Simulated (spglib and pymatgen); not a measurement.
Space group P-3m1 (No. 164); a = b = 6.418 Å, c = 15.250 Å, α = β = 90.00°, γ = 120.00°

```json
[
 {"atom": "Cs", "site": "2d", "symmetry": "3m.", "x": "0.3333", "y": "0.6667", "z": "0.0884"},
 {"atom": "Cs", "site": "2c", "symmetry": "3m.", "x": "0.0000", "y": "0.0000", "z": "0.2485"},
 {"atom": "Cs", "site": "2d", "symmetry": "3m.", "x": "0.3333", "y": "0.6667", "z": "0.3945"},
 {"atom": "Na", "site": "2d", "symmetry": "3m.", "x": "0.6667", "y": "0.3333", "z": "0.3572"},
 {"atom": "Na", "site": "1a", "symmetry": "-3m.", "x": "0.0000", "y": "0.0000", "z": "0.0000"},
 {"atom": "Ti", "site": "2d", "symmetry": "3m.", "x": "0.6667", "y": "0.3333", "z": "0.1601"},
 {"atom": "Ti", "site": "1b", "symmetry": "-3m.", "x": "0.0000", "y": "0.0000", "z": "0.5000"},
 {"atom": "F", "site": "6i", "symmetry": ".m.", "x": "0.3632", "y": "0.1816", "z": "0.0891"},
 {"atom": "F", "site": "6i", "symmetry": ".m.", "x": "0.5226", "y": "0.0453", "z": "0.2394"},
 {"atom": "F", "site": "6i", "symmetry": ".m.", "x": "0.3016", "y": "0.1508", "z": "0.4276"}
]
```

Primitive lattice vectors (Å):
```
 6.4184   0.0000   0.0000
-3.2092   5.5585   0.0000
 0.0000   0.0000  15.2503
```

Q: Compute the reciprocal basis b1, b2, b3 (a_i·b_j = 2π δ_ij).

A: rows in 1/Å:
```
0.9789  0.5652  0.0000
0.0000  1.1304  0.0000
0.0000  0.0000  0.4120
```

Zone volume 0.4559 Å⁻³.

Q: Reduce the Γ-centred 6×6×4 Monkhorst–Pack mesh by symmetry and time reversal: how many points are left?

A: 24 of 144.

The structure is the DFT-relaxed one (GGA, GGA+U or r2SCAN) of Materials Project entry mp-562050. (spglib and pymatgen; tolerance 0.01 Å.)
